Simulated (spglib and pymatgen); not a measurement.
Film: Y2Pt, Pnma (No. 62), a = 7.1652 Å, b = 4.7861 Å, c = 8.8155 Å, α = β = γ = 90.00°.

Substrate: Pt, Fm-3m (No. 225), a = b = c = 3.9432 Å, α = β = γ = 90.00°; face (111).

### Question
Find a small coincidence cell for low-index faces of Y2Pt on Pt (111), and its misfit.

### Answer
This is not unique; one that fits is lattice matching after Zur and McGill, cells up to 250 Å², about 3 % in length and 1 % in angle, strain as put on the film; geometry alone, chemistry at the interface ignored.

| film face | film meshes | substrate meshes | area (Å²) | side 1 (Å) | side 2 (Å) | angle (°) | strain 1 (%) | strain 2 (%) |
|---|---|---|---|---|---|---|---|---|
| (100) | 4 | 26 | 175.0 | 4.83 | 36.25 | 90.0 | +0.9 | +2.8 |
| (010) | none | – | – | – | – | – | – | – |
| (001) | 2 | 10 | 67.3 | 4.83 | 13.94 | 90.0 | +0.9 | -2.7 |
| (110) | none | – | – | – | – | – | – | – |

Pt: Coordinates from mp-126 of the Materials Project (computed, not measured).

Coordinates from mp-1102657 of the Materials Project (computed, not measured). Analysis: spglib and pymatgen, 0.01 Å.
